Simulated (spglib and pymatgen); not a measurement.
**InSbO₄: a form to analyse**

Space group P2₁/c (No. 14); a = 7.5220 Å, b = 5.2446 Å, c = 7.4333 Å, α = 90.00°, β = 100.84°, γ = 90.00°

```csv
atom,site,symmetry,x,y,z
In,4e,1,0.1583,0.2582,0.3587
Sb,4e,1,0.6686,0.2527,0.3141
O,4e,1,0.1928,0.4460,0.1038
O,4e,1,0.1005,0.9314,0.1858
O,4e,1,0.6775,0.1046,0.0635
O,4e,1,0.4334,0.0783,0.3062
```

Question: With the formal charges In +3, Sb +5, O -2, give the electrostatic site potentials and the Ewald energy per formula unit.

Answer: Ewald energy -278.32 eV per InSbO4 (-26854 kJ/mol). Potentials: In (4e) -33.92 V, Sb (4e) -51.37 V, O (4e at 0.193, 0.446, 0.104) 23.47 V, O (4e at 0.101, 0.931, 0.186) 22.97 V, O (4e at 0.677, 0.105, 0.063) 26.27 V, O (4e at 0.433, 0.078, 0.306) 26.29 V (zero of potential: the cell average). This is the point-charge term alone, without repulsion, polarisation or covalency.

The structure is the DFT-relaxed one (GGA, GGA+U or r2SCAN) of Materials Project entry mp-1212067. Worked out with spglib and pymatgen to 0.01 Å.
